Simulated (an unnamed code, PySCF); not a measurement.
Process, species as SMILES: [AlH3] (AlH3) -> [AlH2] (AlH2) + H atom (the Al-H bond at the site shown breaks; other sites are not compared here)
Each molecule is optimised on its own at B3LYP-D3(BJ)/def2-TZVP (unnamed code). Frequencies are from the unnamed code or PySCF. A spin state is the lowest found, not a proven ground state.
Geometry of the first species:
```xyz
4

Al     0.0000     0.0000     0.0000
H      0.6795    -0.4285     1.3607
H     -0.3300     1.5209    -0.2737
H     -0.3495    -1.0923    -1.0870
```

Wanted: bond dissociation energy (enthalpy at 298 K, with B3LYP-D3(BJ) rigid-rotor harmonic-oscillator terms), in kcal/mol. Cores are frozen in the correlated levels unless marked. Open shells are spin-unrestricted. No spin-orbit coupling. Non-relativistic. CBS marks a two-point X^-3 extrapolation of the correlation energy; Hartree-Fock from the larger set (for Q and 5 zeta extrapolated as (X+1)exp(-9√X)).

CCSD(T)/CBS(cc-pV(Q+d)Z,cc-pV(5+d)Z) (unnamed code) gives 84.7 kcal/mol.

### Question
Another calculation gave 86.2 kcal/mol. Which level was it?
(A) B2PLYP/def2-TZVPD (unnamed code)
(B) PBE0/def2-TZVPD (unnamed code)
(C) HF/def2-TZVPD (PySCF)
(D) B97M-V/def2-TZVPD (unnamed code)

### Answer
D, B97M-V/def2-TZVPD (unnamed code). The others give 82.6 (B2PLYP), 79.2 (PBE0), 64.3 (HF) kcal/mol.
